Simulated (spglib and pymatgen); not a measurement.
This cell was written in a non-standard basis with a shifted origin.

```xyz
20
Lattice="0.2718 0.0000 9.3261 6.6448 -7.5529 0.0000 0.0000 7.5529 0.0000" Properties=species:S:1:pos:R:3 pbc="T T T"
Eu     6.7419    -4.8793     6.3492
Eu     3.2836    -2.8537     1.6862
Eu     6.0528    -6.6302     1.6824
Eu     2.8663    -1.1028     6.3455
P      3.5274     2.6062     4.6313
P      0.3410     4.7667     9.2943
P      2.6224     0.9902     3.4004
P      6.0808    -1.1703     8.0634
S      0.3980     5.5707     1.7829
S      0.9598     0.3834     4.3849
S      4.0272    -0.4699     3.4563
S      3.8564     1.8022     6.4459
S      2.1227     4.0663     4.5754
S      5.1901    -4.3399     3.6468
S      2.2935     1.7942     1.5857
S      5.5810    -4.2463     9.2384
S      2.0036     4.1599     8.3098
S      4.4182    -0.5634     9.0479
S      0.8407     0.2898     8.1193
S      5.7518    -1.9743     6.2488
```

Problem. What is the symmetry of this crystal? Give space group, standard cell and sites.

Solution. Monoclinic, point group 2/m, Pearson symbol mP20; the primitive cell holds 20 atoms. Sites, in one of the equivalent choices of origin:

Space group P2₁/c (No. 14); a = 6.645 Å, b = 7.553 Å, c = 11.296 Å, α = γ = 90.00°, β = 124.35°

| atom | site | symmetry | x | y | z |
|---|---|---|---|---|---|
| Eu | 4e | 1 | 0.2082 | 0.6159 | 0.2498 |
| P | 4e | 1 | 0.1314 | 0.1070 | 0.0660 |
| S | 4e | 1 | 0.3675 | 0.0005 | 0.2606 |
| S | 4e | 1 | 0.2804 | 0.3127 | 0.4604 |
| S | 4e | 1 | 0.9142 | 0.3003 | 0.0600 |

Structure: Materials Project mp-20217, relaxed with DFT. By spglib and pymatgen, symprec 0.01 Å.
